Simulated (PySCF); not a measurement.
Gas-phase reaction: 2 CF2 + 3 HF = CH3CF3 + 4 F

Energies from PySCF, thermal terms from the rigid-rotor harmonic-oscillator model, ideal gas at 1 bar. † marks an energy on the PBE0/def2-TZVP geometry and frequencies; other levels use their own. CCSD(T) freezes the core. 6-31G* has spherical d functions here. Open shells (unrestricted): F (multiplicity 2, electronic degeneracy 6); the rest are closed-shell singlets. Spin-orbit splitting is ignored; it lowers the true energy and changes the entropy of F. B3LYP is the form with VWN-RPA correlation. CCSD(T) isn't extrapolated to the basis-set limit; its ΔH°(298 K) is 619.4 kJ in def2-SVP and 735.0 kJ in def2-TZVPP. The harmonic model lacks anharmonicity and excited electronic states, which grow with temperature; levels with a mode under 35 cm⁻¹ are left out. Internal rotation in CH3CF3 is treated as a harmonic vibration of one conformer, which makes the entropy rough.

ΔH° and ΔS° at 298 K: B3LYP/6-31G* 596 kJ, -76 J/K; B3LYP/def2-TZVP† 728 kJ, -74 J/K; BLYP/def2-TZVP† 809 kJ, -74 J/K; CCSD(T)/def2-SVP† 619 kJ, -74 J/K.

Question: With the heat capacities included, give log10 K (1 bar) at 500, 1000, 1800, 2000, 2500 K from B3LYP/6-31G*, B3LYP/def2-TZVP†, BLYP/def2-TZVP†, CCSD(T)/def2-SVP†.

Answer: 
| T (K) | B3LYP/6-31G* | B3LYP/def2-TZVP† | BLYP/def2-TZVP† | CCSD(T)/def2-SVP† |
|---|---|---|---|---|
| 500 | -66.3 | -79.9 | -88.4 | -68.6 |
| 1000 | -34.9 | -41.7 | -45.9 | -36.0 |
| 1800 | -20.5 | -24.2 | -26.6 | -21.1 |
| 2000 | -18.7 | -22.0 | -24.1 | -19.2 |
| 2500 | -15.3 | -17.9 | -19.6 | -15.6 |
